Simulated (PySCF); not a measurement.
Gas-phase reaction: GaI + 2 H = GaH + HI

Method: PySCF energies plus ideal-gas RRHO corrections (1 bar). † marks an energy on the PBE0/def2-TZVP geometry and frequencies. CCSD(T) freezes the core. Open shells (unrestricted): H (multiplicity 2); the rest are closed-shell singlets. I: scalar-relativistic def2 core potential, no spin-orbit coupling. Ga: all electrons, no relativistic terms. GaH: computed as isolated molecules; such fragments, hydroxides, amides, oligomers or adducts are transient or little studied in the gas. CCSD(T) isn't extrapolated to the basis-set limit.

CCSD(T)/def2-TZVPP† gives ΔH°(298 K) = -243 kJ.

What do PBE/def2-TZVP†, r2SCAN/def2-TZVP†, PBE0/def2-QZVP† give?

PBE/def2-TZVP†: -215 kJ; r2SCAN/def2-TZVP†: -221 kJ; PBE0/def2-QZVP†: -219 kJ. For scale, ΔH°(298 K) is -243 kJ at this level, -238 kJ at ωB97M-V/def2-TZVP†, and runs from -320 to -143 kJ over the 18 levels computed.
